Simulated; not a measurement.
An input for the program (Ba2NbGaSe5O (double perovskite-derived) (I4mm)):

```yaml
crystal:
  lattice:
    - [-3.6537708722, 3.6537708722, 4.4021314907]
    - [3.6537708722, -3.6537708722, 4.4021314907]
    - [3.6537708722, 3.6537708722, -4.4021314907]
  atoms:
    - { symbol: Ba, position: [0.7364905468, 0.2364905468, 0.5] }
    - { symbol: Ba, position: [0.2364905468, 0.7364905468, 0.5] }
    - { symbol: Ga, position: [0.0561490591, 0.0561490591, 0.0] }
    - { symbol: Nb, position: [0.4879873139, 0.4879873139, 0.0] }
    - { symbol: Se, position: [0.7393153981, 0.7393153981, 0.5047425333] }
    - { symbol: Se, position: [0.7393153981, 0.2345728648, 0.0] }
    - { symbol: Se, position: [0.2345728648, 0.7393153981, 0.0] }
    - { symbol: Se, position: [0.2345728648, 0.2345728648, 0.4952574667] }
    - { symbol: O, position: [0.2691720607, 0.2691720607, 0.0] }
    - { symbol: Se, position: [0.7659339468, 0.7659339468, 0.0] }
kpoints:
  mp_grid: { grid: [4, 4, 4] }
hamiltonian:
  xc: hse06
scf:
  occupations: { method: fermi_dirac, width: 0.03 }
  n_extra_bands: 7
output:
  eigenvalues: true
```

```sh
dft run input.yaml --threads 4 --pin off --max-ram 17510MiB --backend cpu --events-out ev --progress --plain --runs-dir out
```

Question: How long will it take on 4 threads of Arm Neoverse V1, shared host, and how much memory?

It took 1.8 min; on shared hardware allow 54 s to 3.6 min. Peak host memory was 7.1 GiB. The sizes that set the cost: 4607 plane waves a state, 13 irreducible k points and 24 SCF cycles.

Exact exchange couples every pair of k points and filled bands, so it costs far more than a semilocal run.

[Paths, hosts, dates, memory and timing lines, banners, echoed tables and standing remarks are left out of the program output.]

[Logs are printed without paths, hosts, clocks, repeated set-up lines and the standing remarks that a program may print on its own settings, such as how far it seeks lower states.]

[Runs of the session that timed out or met a known fault of the program may be left out.]

[Cells called generated may have been cut or substituted from an entry of the Crystallography Open Database or the Materials Project.]

[Hosts, paths, dates, database ids (printed as entryN), source tags and the programs' standing remarks are cut or masked in the printed files.]
